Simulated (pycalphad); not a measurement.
Computed with pycalphad from the COST 507 light-alloy database (1999), at 1 atm. No gas phase is included, though pure Mg would boil below 1650 K. The database dates from 1999; later assessments differ in places, in temperatures and in the compounds included. Kinetics are ignored, which matters at the lower temperatures.

Molar enthalpy of Al-0.24Mn-0.42Mg (at.%) in equilibrium (SER reference):

```
T (K)  H (kJ/mol)        phases
-----  ----------  ------------
1650        51.41        liquid
1575        49.03        liquid
1500        46.64        liquid
1425        44.26        liquid
1350        41.87        liquid
1275        39.49        liquid
1200        37.11        liquid
1125        34.72        liquid
1050        32.34        liquid
975         29.96        liquid
950         29.16        liquid
925         17.75           fcc
900         16.92           fcc
825         14.50   fcc + AL6MN
750         12.10   fcc + AL6MN
675          9.85  fcc + AL12MN
600          7.69  fcc + AL12MN
525          5.61  fcc + AL12MN
450          3.60  fcc + AL12MN
375          1.65  fcc + AL12MN
```

Cooling from 950 K to 925 K, across the freezing range, releases 11.4 kJ/mol, or 422 J/g. The slope is 32 J/(mol K) in the liquid and 33 J/(mol K) just below the solidus, where it includes any heat of precipitation. Liquidus 931 K, solidus 927 K. Changes were sought between steps of 25 K, so a narrower field can be missed.

Database names, with the compositions (at.%) that they take in these runs: AL6MN: Al 86 Mn 14; AL12MN: Al 92 Mn 8.
